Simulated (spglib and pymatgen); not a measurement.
Space group P-62m (No. 189); a = 7.273 Å, b = 7.273 Å, c = 3.700 Å, α = 90.00°, β = 90.00°, γ = 120.00°

| atom | site | symmetry | x | y | z |
|---|---|---|---|---|---|
| Lu | 3f | m2m | 0.0000 | 0.5882 | 0.0000 |
| Al | 3g | m2m | 0.7508 | 0.7508 | 0.5000 |
| Pd | 1a | -62m | 0.0000 | 0.0000 | 0.0000 |
| Pd | 2d | -6.. | 0.3333 | 0.6667 | 0.5000 |

Question: List all atoms of the conventional cell.

Answer: 9 atoms, in fractional coordinates:

| atom | x | y | z |
|---|---|---|---|
| Lu | 0.0000 | 0.5882 | 0.0000 |
| Lu | 0.4118 | 0.4118 | 0.0000 |
| Lu | 0.5882 | 0.0000 | 0.0000 |
| Al | 0.0000 | 0.2492 | 0.5000 |
| Al | 0.2492 | 0.0000 | 0.5000 |
| Al | 0.7508 | 0.7508 | 0.5000 |
| Pd | 0.0000 | 0.0000 | 0.0000 |
| Pd | 0.3333 | 0.6667 | 0.5000 |
| Pd | 0.6667 | 0.3333 | 0.5000 |

The structure is the DFT-relaxed one (GGA, GGA+U or r2SCAN) of Materials Project entry mp-973629. By spglib and pymatgen, symprec 0.01 Å.
